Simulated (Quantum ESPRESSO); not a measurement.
# Complex bands of KMgI3 (cubic perovskite type) under compression and tension, part 2 of 4

Wanted: energy, gap and decay constants of KMgI3 (cubic perovskite type) over a range of lattice constants.

Quantum ESPRESSO 7.5; plane-wave DFT, PBE, GBRV ultrasoft pseudopotentials.

So far: The structure; SCF with pw.x, a = 5.41 Å.

The structure was built from a prototype and need not be the compound's stable phase.

### Step 3. Complex bands with pwcond.x, a = 5.41 Å

Level of this step: complex band structure by pwcond; plane-wave DFT, PBE, GBRV ultrasoft pseudopotentials (Quantum ESPRESSO).

ikind = 0 solves one period of the crystal for all kz, real and complex, at each energy and k across. ewind and epsproj trim the two-dimensional plane-wave basis; nz1 sets the subslabs.

Input file a0.cbs.in:

```
&inputcond
  outdir = './out'
  prefixl = 'a0.scf'
  band_file = 'a0.cbs'
  ikind = 0
  ewind = 4.0
  epsproj = 1e-05
  nz1 = 7
  energy0 = 5.0
  denergy = -0.2
/
3
  0.00000000 0.00000000 1.00000000
  0.50000000 0.00000000 1.00000000
  0.50000000 0.50000000 1.00000000
31
```

Launch:

```sh
$ OMP_NUM_THREADS=1 mpirun -n 4 pwcond.x -in a0.cbs.in > a0.cbs.out
```

What it wrote:

```text
[banner, memory and clock lines left out]
Program PWCOND v.7.5 starts

          URL

     ./out/a0.scf.save/

     IMPORTANT: XC functional enforced from input :
     Exchange-correlation= PBE
                           (   1   4   3   4   0   0   0)
     Any further DFT definition will be discarded
     Please, verify this is what you really want

     Check: negative core charge=   -0.000003
     Reading collected, re-writing distributed wavefunctions

===== INPUT FILE containing the left lead =====

     GEOMETRY:

     lattice parameter (alat)  =      10.2234  a.u.
     the volume                =    1068.5341 (a.u.)^3
     the cross section         =     104.5183 (a.u.)^2
     l of the unit cell        =       1.0000 (alat)
     number of atoms/cell      =            5
     number of atomic types    =            3

     crystal axes: (cart. coord. in units of alat)
               a(1) = (  1.0000  0.0000  0.0000 )
               a(2) = (  0.0000  1.0000  0.0000 )
               a(3) = (  0.0000  0.0000  1.0000 )

   Cartesian axes

     site n.     atom                  positions (alat units)
          1        K      tau(  1)=(  0.0000  0.0000  1.0000  )
          2        I      tau(  2)=(  0.5000  0.5000  1.0000  )
          3        Mg     tau(  3)=(  0.5000  0.5000  0.5000  )
          4        I      tau(  4)=(  0.5000  0.0000  0.5000  )
          5        I      tau(  5)=(  0.0000  0.5000  0.5000  )

     nr1s                      =           45
     nr2s                      =           45
     nr3s                      =           45
     nr1sx                     =           45
     nr2sx                     =           45
     nr3sx                     =           45
     nr1                       =           48
     nr2                       =           48
     nr3                       =           48
     nr1x                      =           48
     nr2x                      =           48
     nr3x                      =           48

 _______________________________
  Radii of nonlocal spheres:

     type       ibeta     ang. mom.          radius (alat units)
       K          1         0                    0.1981
       K          2         0                    0.1981
       K          3         1                    0.1981
       K          4         1                    0.1981
       K          5         2                    0.1981
       K          6         2                    0.1981
       I          1         0                    0.2417
       I          2         0                    0.2417
       I          3         1                    0.2417
       I          4         1                    0.2417
       I          5         2                    0.2417
       I          6         2                    0.2417
       Mg         1         0                    0.1481
       Mg         2         0                    0.1481
       Mg         3         0                    0.1481
       Mg         4         1                    0.1481
       Mg         5         1                    0.1481
       Mg         6         2                    0.1481
       Mg         7         2                    0.1481
----- General information -----

----- Complex band structure calculation -----

     nrx                       =           45
     nry                       =           45
     nz1                       =            7

     energy0               =         5.0E+00
     denergy               =        -2.0E-01
     nenergy               =         31
     ecut2d                =         4.0E+01
     ewind                 =         4.0E+00
     epsproj               =         1.0E-05

     number of k_|| points=    3
                       cryst. coord.
        k(    1) = (   0.0000000   0.0000000), wk =   0.3333333
        k(    2) = (   0.5000000   0.0000000), wk =   0.3333333
        k(    3) = (   0.5000000   0.5000000), wk =   0.3333333
----- Information about left lead -----

     nocros                   =           36
     noins                    =           55
     norb                     =          127
     norbf                    =          127
     nrz                      =           45

      iorb      type   ibeta   ang. mom.   m       position (alat)
        1        1       1        0        1   taunew(   1)=(  0.0000  0.0000  0.0000)
        2        1       2        0        1   taunew(   2)=(  0.0000  0.0000  0.0000)
        3        1       3        1        1   taunew(   3)=(  0.0000  0.0000  0.0000)
        4        1       3        1        2   taunew(   4)=(  0.0000  0.0000  0.0000)
        5        1       3        1        3   taunew(   5)=(  0.0000  0.0000  0.0000)
        6        1       4        1        1   taunew(   6)=(  0.0000  0.0000  0.0000)
        7        1       4        1        2   taunew(   7)=(  0.0000  0.0000  0.0000)
        8        1       4        1        3   taunew(   8)=(  0.0000  0.0000  0.0000)
        9        1       5        2        1   taunew(   9)=(  0.0000  0.0000  0.0000)
       10        1       5        2        2   taunew(  10)=(  0.0000  0.0000  0.0000)
       11        1       5        2        3   taunew(  11)=(  0.0000  0.0000  0.0000)
       12        1       5        2        4   taunew(  12)=(  0.0000  0.0000  0.0000)
       13        1       5        2        5   taunew(  13)=(  0.0000  0.0000  0.0000)
       14        1       6        2        1   taunew(  14)=(  0.0000  0.0000  0.0000)
       15        1       6        2        2   taunew(  15)=(  0.0000  0.0000  0.0000)
       16        1       6        2        3   taunew(  16)=(  0.0000  0.0000  0.0000)
       17        1       6        2        4   taunew(  17)=(  0.0000  0.0000  0.0000)
       18        1       6        2        5   taunew(  18)=(  0.0000  0.0000  0.0000)
       19        2       1        0        1   taunew(  19)=(  0.5000  0.5000  0.0000)
       20        2       2        0        1   taunew(  20)=(  0.5000  0.5000  0.0000)
       21        2       3        1        1   taunew(  21)=(  0.5000  0.5000  0.0000)
       22        2       3        1        2   taunew(  22)=(  0.5000  0.5000  0.0000)
       23        2       3        1        3   taunew(  23)=(  0.5000  0.5000  0.0000)
       24        2       4        1        1   taunew(  24)=(  0.5000  0.5000  0.0000)
       25        2       4        1        2   taunew(  25)=(  0.5000  0.5000  0.0000)
       26        2       4        1        3   taunew(  26)=(  0.5000  0.5000  0.0000)
       27        2       5        2        1   taunew(  27)=(  0.5000  0.5000  0.0000)
       28        2       5        2        2   taunew(  28)=(  0.5000  0.5000  0.0000)
[...]
66        2       5        2        3   taunew(  66)=(  0.5000  0.0000  0.5000)
       67        2       5        2        4   taunew(  67)=(  0.5000  0.0000  0.5000)
       68        2       5        2        5   taunew(  68)=(  0.5000  0.0000  0.5000)
       69        2       6        2        1   taunew(  69)=(  0.5000  0.0000  0.5000)
       70        2       6        2        2   taunew(  70)=(  0.5000  0.0000  0.5000)
       71        2       6        2        3   taunew(  71)=(  0.5000  0.0000  0.5000)
       72        2       6        2        4   taunew(  72)=(  0.5000  0.0000  0.5000)
       73        2       6        2        5   taunew(  73)=(  0.5000  0.0000  0.5000)
       74        2       1        0        1   taunew(  74)=(  0.0000  0.5000  0.5000)
       75        2       2        0        1   taunew(  75)=(  0.0000  0.5000  0.5000)
       76        2       3        1        1   taunew(  76)=(  0.0000  0.5000  0.5000)
       77        2       3        1        2   taunew(  77)=(  0.0000  0.5000  0.5000)
       78        2       3        1        3   taunew(  78)=(  0.0000  0.5000  0.5000)
       79        2       4        1        1   taunew(  79)=(  0.0000  0.5000  0.5000)
       80        2       4        1        2   taunew(  80)=(  0.0000  0.5000  0.5000)
       81        2       4        1        3   taunew(  81)=(  0.0000  0.5000  0.5000)
       82        2       5        2        1   taunew(  82)=(  0.0000  0.5000  0.5000)
       83        2       5        2        2   taunew(  83)=(  0.0000  0.5000  0.5000)
       84        2       5        2        3   taunew(  84)=(  0.0000  0.5000  0.5000)
       85        2       5        2        4   taunew(  85)=(  0.0000  0.5000  0.5000)
       86        2       5        2        5   taunew(  86)=(  0.0000  0.5000  0.5000)
       87        2       6        2        1   taunew(  87)=(  0.0000  0.5000  0.5000)
       88        2       6        2        2   taunew(  88)=(  0.0000  0.5000  0.5000)
       89        2       6        2        3   taunew(  89)=(  0.0000  0.5000  0.5000)
       90        2       6        2        4   taunew(  90)=(  0.0000  0.5000  0.5000)
       91        2       6        2        5   taunew(  91)=(  0.0000  0.5000  0.5000)
       92        1       1        0        1   taunew(  92)=(  0.0000  0.0000  1.0000)
       93        1       2        0        1   taunew(  93)=(  0.0000  0.0000  1.0000)
       94        1       3        1        1   taunew(  94)=(  0.0000  0.0000  1.0000)
       95        1       3        1        2   taunew(  95)=(  0.0000  0.0000  1.0000)
       96        1       3        1        3   taunew(  96)=(  0.0000  0.0000  1.0000)
       97        1       4        1        1   taunew(  97)=(  0.0000  0.0000  1.0000)
       98        1       4        1        2   taunew(  98)=(  0.0000  0.0000  1.0000)
       99        1       4        1        3   taunew(  99)=(  0.0000  0.0000  1.0000)
      100        1       5        2        1   taunew( 100)=(  0.0000  0.0000  1.0000)
      101        1       5        2        2   taunew( 101)=(  0.0000  0.0000  1.0000)
      102        1       5        2        3   taunew( 102)=(  0.0000  0.0000  1.0000)
      103        1       5        2        4   taunew( 103)=(  0.0000  0.0000  1.0000)
      104        1       5        2        5   taunew( 104)=(  0.0000  0.0000  1.0000)
      105        1       6        2        1   taunew( 105)=(  0.0000  0.0000  1.0000)
      106        1       6        2        2   taunew( 106)=(  0.0000  0.0000  1.0000)
      107        1       6        2        3   taunew( 107)=(  0.0000  0.0000  1.0000)
      108        1       6        2        4   taunew( 108)=(  0.0000  0.0000  1.0000)
      109        1       6        2        5   taunew( 109)=(  0.0000  0.0000  1.0000)
      110        2       1        0        1   taunew( 110)=(  0.5000  0.5000  1.0000)
      111        2       2        0        1   taunew( 111)=(  0.5000  0.5000  1.0000)
      112        2       3        1        1   taunew( 112)=(  0.5000  0.5000  1.0000)
      113        2       3        1        2   taunew( 113)=(  0.5000  0.5000  1.0000)
      114        2       3        1        3   taunew( 114)=(  0.5000  0.5000  1.0000)
      115        2       4        1        1   taunew( 115)=(  0.5000  0.5000  1.0000)
      116        2       4        1        2   taunew( 116)=(  0.5000  0.5000  1.0000)
      117        2       4        1        3   taunew( 117)=(  0.5000  0.5000  1.0000)
      118        2       5        2        1   taunew( 118)=(  0.5000  0.5000  1.0000)
      119        2       5        2        2   taunew( 119)=(  0.5000  0.5000  1.0000)
      120        2       5        2        3   taunew( 120)=(  0.5000  0.5000  1.0000)
      121        2       5        2        4   taunew( 121)=(  0.5000  0.5000  1.0000)
      122        2       5        2        5   taunew( 122)=(  0.5000  0.5000  1.0000)
      123        2       6        2        1   taunew( 123)=(  0.5000  0.5000  1.0000)
      124        2       6        2        2   taunew( 124)=(  0.5000  0.5000  1.0000)
      125        2       6        2        3   taunew( 125)=(  0.5000  0.5000  1.0000)
      126        2       6        2        4   taunew( 126)=(  0.5000  0.5000  1.0000)
      127        2       6        2        5   taunew( 127)=(  0.5000  0.5000  1.0000)
 ngper, shell number =          333          46
 ngper, n2d =          333         226
---  E-Ef =    5.0000000  k =    0.0000000   0.0000000
---  ie =          1  ik =          1
 Nchannels of the left tip =            7
 Right moving states:
   k1(2pi/a)   k2(2pi/a)   E-Ef (eV)
   0.1771303   0.0000000   5.0000000
   0.1771303   0.0000000   5.0000000
   0.1829524  -0.0000000   5.0000000
   0.2459856   0.0000000   5.0000000
   0.3661176   0.0000000   5.0000000
   0.3863833   0.0000000   5.0000000
  -0.4222810  -0.0000000   5.0000000
 Left moving states:
   k1(2pi/a)   k2(2pi/a)   E-Ef (eV)
  -0.1771303   0.0000000   5.0000000
  -0.1771303   0.0000000   5.0000000
  -0.1829524  -0.0000000   5.0000000
  -0.2459856   0.0000000   5.0000000
  -0.3661176  -0.0000000   5.0000000
  -0.3863833   0.0000000   5.0000000
   0.4222810  -0.0000000   5.0000000

---  E-Ef =    4.8000000  k =    0.0000000   0.0000000
---  ie =          2  ik =          1
 Nchannels of the left tip =            7
 Right moving states:
   k1(2pi/a)   k2(2pi/a)   E-Ef (eV)
   0.1370050   0.0000000   4.8000000
   0.1370050   0.0000000   4.8000000
   0.1393306  -0.0000000   4.8000000
   0.1933160   0.0000000   4.8000000
   0.2810908   0.0000000   4.8000000
   0.3127215   0.0000000   4.8000000
  -0.4861497  -0.0000000   4.8000000
 Left moving states:
   k1(2pi/a)   k2(2pi/a)   E-Ef (eV)
  -0.1370050   0.0000000   4.8000000
  -0.1370050   0.0000000   4.8000000
  -0.1393306  -0.0000000   4.8000000
  -0.1933160   0.0000000   4.8000000
  -0.2810908  -0.0000000   4.8000000
  -0.3127215   0.0000000   4.8000000
   0.4861497  -0.0000000   4.8000000
[... further energies and points left out ...]
---  E-Ef =   -0.8000000  k =    0.5000000   0.5000000
---  ie =         30  ik =          3
 Nchannels of the left tip =            2
 Right moving states:
   k1(2pi/a)   k2(2pi/a)   E-Ef (eV)
   0.2269312   0.0000000  -0.8000000
   0.2269312   0.0000000  -0.8000000
 Left moving states:
   k1(2pi/a)   k2(2pi/a)   E-Ef (eV)
  -0.2269312   0.0000000  -0.8000000
  -0.2269312   0.0000000  -0.8000000

---  E-Ef =   -1.0000000  k =    0.5000000   0.5000000
---  ie =         31  ik =          3
 Nchannels of the left tip =            2
 Right moving states:
   k1(2pi/a)   k2(2pi/a)   E-Ef (eV)
   0.1868966   0.0000000  -1.0000000
   0.1868966   0.0000000  -1.0000000
 Left moving states:
   k1(2pi/a)   k2(2pi/a)   E-Ef (eV)
  -0.1868966   0.0000000  -1.0000000
  -0.1868966   0.0000000  -1.0000000

Note: The following floating-point exceptions are signalling: IEEE_UNDERFLOW_FLAG
Note: The following floating-point exceptions are signalling: IEEE_UNDERFLOW_FLAG
Note: The following floating-point exceptions are signalling: IEEE_UNDERFLOW_FLAG
Note: The following floating-point exceptions are signalling: IEEE_UNDERFLOW_FLAG
```

Wall time 6.6 min (4 MPI ranks of Arm Neoverse V2, shared host); peak memory 0.44 GiB; 26 min of CPU time.

Read from the output:

| Item | Value |
| --- | --- |
| peak of the smallest κ at the zone centre | 0.193 Å⁻¹ |
| energy of the peak at the zone centre | 0.4 eV |
| peak of the smallest κ at (1/2, 0) | 0.372 Å⁻¹ |
| peak of the smallest κ at (1/2, 1/2) | 0.308 Å⁻¹ |

K across = (0, 0) in the cell's reciprocal vectors; values within 0.0025 1/Å of each other count once, columns are sorted by size at each energy, a dash where no further value was kept. Im kz of the slowest decaying states against energy, zero at the highest filled level of the SCF mesh:

```
energy (eV)  decay 1 (Å⁻¹)  decay 2 (Å⁻¹)  decay 3 (Å⁻¹)
      -1.00          0.237           0.31          0.339
      -0.80          0.295           0.48          0.541
      -0.60          0.058          0.108          0.333
      -0.40          0.121          0.208          0.359
      -0.20          0.154          0.254          0.378
       0.00          0.175          0.285          0.392
       0.20          0.187          0.306          0.397
       0.40          0.193          0.322          0.379
       0.60           0.19          0.334          0.362
       0.80          0.179          0.342          0.346
       1.00          0.157          0.331          0.348
       1.20          0.116          0.319          0.351
       1.40          0.309          0.352          0.409
       1.60          0.299          0.352          0.404
       1.80          0.289          0.349          0.397
       2.00          0.279          0.345          0.389
       2.20          0.267          0.339          0.379
       2.40          0.254          0.331          0.369
       2.60          0.239          0.321          0.356
       2.80          0.221           0.31          0.342
       3.00          0.199          0.297          0.326
       3.20          0.172          0.281          0.307
       3.40          0.137          0.263          0.287
       3.60          0.081          0.241          0.263
       3.80          0.215          0.235          0.369
       4.00           0.04          0.184          0.201
       4.20          0.058          0.142          0.158
       4.40          0.061          0.077          0.094
       4.60          0.052          0.749           1.22
       4.80           0.73           1.21           1.41
       5.00           0.71           1.19           1.38
```

K across = (1/2, 0) in the cell's reciprocal vectors; values within 0.0025 1/Å of each other count once, columns are sorted by size at each energy, a dash where no further value was kept. The Im kz of the slowest decaying states by energy, zero at the highest filled level of the SCF mesh:

```
energy (eV)  decay 1 (Å⁻¹)  decay 2 (Å⁻¹)  decay 3 (Å⁻¹)
      -1.00          0.284          0.581          0.815
      -0.80          0.125           0.18          0.319
      -0.60          0.196          0.268          0.346
      -0.40           0.24          0.318          0.369
      -0.20          0.273          0.352          0.389
       0.00          0.072          0.298          0.377
       0.20          0.169          0.317          0.395
       0.40          0.224          0.333          0.408
       0.60          0.265          0.345          0.418
       0.80          0.297          0.355          0.424
       1.00          0.325          0.362          0.429
       1.20          0.348          0.367          0.431
       1.40          0.368          0.432          0.494
       1.60          0.372          0.386          0.431
       1.80          0.372          0.401          0.428
       2.20          0.368          0.419           0.43
       2.40          0.363          0.412          0.447
       2.60          0.358          0.404          0.473
       2.80          0.351          0.394          0.465
       3.00          0.342          0.383          0.455
       3.20          0.332          0.369          0.437
       3.40          0.321          0.344          0.376
       3.60           0.27          0.307          0.348
       3.80          0.146          0.292          0.329
       4.00          0.275           0.31          0.357
       4.20          0.255          0.287          0.311
       4.40          0.232          0.257          0.262
       4.60          0.182          0.205          0.233
       4.80          0.171          0.198          0.247
       5.00          0.127          0.152          0.188
```

K across = (1/2, 1/2) in the cell's reciprocal vectors; values within 0.0025 1/Å of each other count once, columns are sorted by size at each energy, a dash where no further value was kept. The Im kz of the slowest decaying states by energy, zero at the highest filled level of the SCF mesh:

```
energy (eV)  decay 1 (Å⁻¹)  decay 2 (Å⁻¹)  decay 3 (Å⁻¹)
      -1.00          0.129          0.569          0.653
      -0.80           0.17          0.568          0.745
      -0.60            0.2          0.564          0.785
      -0.40          0.224          0.559          0.691
      -0.20          0.243          0.537          0.553
       0.00          0.011          0.055          0.259
       0.20           0.14          0.271          0.536
       0.40          0.193          0.282          0.526
       0.60           0.23           0.29          0.514
       0.80          0.259          0.297          0.501
       1.00          0.281          0.302          0.486
       1.20          0.299          0.305           0.47
       1.40          0.307          0.313          0.452
       1.60          0.308          0.323          0.433
       1.80          0.307          0.331          0.411
       2.00          0.305          0.336          0.387
       2.20          0.301          0.339          0.361
       2.40          0.296          0.331          0.339
       2.60          0.289          0.297          0.336
       2.80          0.256           0.28          0.331
       3.00          0.207           0.27          0.322
       3.20          0.138          0.258          0.311
       3.40          0.243          0.297          0.626
       3.60          0.225          0.278          0.596
       3.80          0.204          0.255          0.566
       4.00          0.177          0.225          0.533
       4.20          0.143          0.184          0.499
       4.40          0.092           0.12          0.462
       4.60           0.42          0.485          0.691
       4.80          0.371          0.437          0.669
       5.00          0.309          0.382          0.638
```

(Part 2 of 4 ends here.)

[Logs are printed without paths, hosts, clocks, repeated set-up lines and the standing remarks that a program may print on its own settings, such as how far it seeks lower states.]

[Hosts, paths, dates, database ids (printed as entryN), source tags and the programs' standing remarks are cut or masked in the printed files.]

[Maps of the electrostatic potential energy from the unnamed code leave out the sawtooth potential of an applied field or a dipole correction, so their vacuum need not be flat; planar profiles and work functions include it.]
